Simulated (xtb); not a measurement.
Zn(Br)(GeH3) (BrGeH3Zn), SMILES [GeH3][Zn][Br]. All values are semi-empirical tight-binding results from xtb (GFN2-xTB unless named), good for trends rather than for accurate numbers. The structure is a stationary point at GFN2-xTB. The structure was generated by enumeration; whether it is a known compound was not checked.

Optimised geometry:

Bonds (Å): Zn1–Br2 2.281, Zn1–Ge3 2.380, Ge3–H4 1.495, Ge3–H5 1.495, Ge3–H6 1.495. Angles (°): Br2–Zn1–Ge3 180.0, Zn1–Ge3–H4 115.0, Zn1–Ge3–H5 115.0, Zn1–Ge3–H6 115.0, H4–Ge3–H5 103.5, H4–Ge3–H6 103.5, H5–Ge3–H6 103.5.

For metal compounds this method's bond lengths and energies can be far off.

Computed properties:
| Quantity | Value |
|---|---|
| point group as xtb finds it | C3v |
| orbital gap | 5.89 eV |
| zero-point energy | 14.2 kcal/mol |
| G − E(el) at 298.15 K (modified RRHO) | -5.5 kcal/mol |

Computed atomic charges and the Wiberg bond orders between heavy atoms:
charges (e) Zn1 0.24, Br2 -0.26, Ge3 0.05, H4 -0.01, H5 -0.01, H6 -0.01. Bond orders Zn1–Br2 1.02, Zn1–Ge3 0.69.
